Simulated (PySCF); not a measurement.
Gas-phase reaction: ethylsilane → SiH4 + C2H4

Method: PySCF energies plus ideal-gas RRHO corrections (1 bar). † marks an energy on the PBE0/def2-TZVP geometry and frequencies. All species are closed-shell singlets.

BLYP/def2-TZVP† gives ΔH°(298 K) = 85 kJ.

Question: What do PBE0/def2-SVP†, M06-2X/def2-TZVP†, PBE/def2-TZVP† give?

Answer: PBE0/def2-SVP†: 139 kJ; M06-2X/def2-TZVP†: 125 kJ; PBE/def2-TZVP†: 120 kJ. For scale, ΔH°(298 K) is 85 kJ at this level, 124 kJ at ωB97M-V/def2-TZVP†, and runs from 85 to 160 kJ over the 20 levels computed.
